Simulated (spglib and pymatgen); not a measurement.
The cell below is in an arbitrary setting: basis, origin, orientation and order of atoms are not standard.

```xyz
22
Lattice="7.0096 1.7414 0.7224 11.3903 -11.4067 -10.0912 9.7721 -2.4900 -7.3010" Properties=species:S:1:pos:R:3 pbc="T T T"
Fe    14.7734    -4.4345    -8.9777
Fe    16.7164    -7.5611    -9.8862
Fe    21.5688   -10.7350   -12.8515
Fe    21.3113   -12.6673   -16.1037
O     26.4762   -11.3910   -15.7822
O     15.2545    -3.8029    -7.3505
O     12.8615    -4.6979    -9.2128
O     16.2354    -8.1927   -11.5134
O     11.0767    -2.6538    -6.0505
O     15.7449    -5.9978    -9.4320
O     20.4131    -9.3419   -12.8134
O     16.4040   -12.0113   -13.1729
O     21.4401   -11.7012   -14.4776
O     18.6283    -7.2977    -9.6511
Rb    12.7757    -4.8112    -6.0069
Rb    14.7115   -10.6209   -10.7851
Rb     8.9420    -4.6945    -5.5560
Rb    20.4722    -5.3673   -10.2834
Rb    12.9452    -1.0241    -4.3262
Rb    18.5446   -10.9716   -14.5377
Rb    11.0176    -6.6283    -8.5805
Rb    18.3966   -10.2914   -10.8690
```

Task: Find the space group, the conventional cell and the occupied Wyckoff positions.

Result: Monoclinic, point group 2/m, Pearson symbol mS44; the primitive cell holds 22 atoms. Sites, in one of the equivalent choices of origin:

Space group C2/c (No. 15); a = 7.117 Å, b = 17.578 Å, c = 7.259 Å, α = γ = 90.00°, β = 103.89°

```json
[
 {"atom": "Rb", "site": "4e", "symmetry": "2", "x": "0.0000", "y": "0.5375", "z": "0.2500"},
 {"atom": "Rb", "site": "4e", "symmetry": "2", "x": "0.0000", "y": "0.0206", "z": "0.7500"},
 {"atom": "Rb", "site": "8f", "symmetry": "1", "x": "0.1472", "y": "0.3200", "z": "0.1139"},
 {"atom": "Fe", "site": "8f", "symmetry": "1", "x": "0.1511", "y": "0.1538", "z": "0.4054"},
 {"atom": "O", "site": "8f", "symmetry": "1", "x": "0.2838", "y": "0.0768", "z": "0.5438"},
 {"atom": "O", "site": "8f", "symmetry": "1", "x": "0.1278", "y": "0.1461", "z": "0.1336"},
 {"atom": "O", "site": "4d", "symmetry": "-1", "x": "0.2500", "y": "0.2500", "z": "0.5000"}
]
```

The structure is the DFT-relaxed one (GGA, GGA+U or r2SCAN) of Materials Project entry mp-559809. (spglib and pymatgen; tolerance 0.01 Å.)
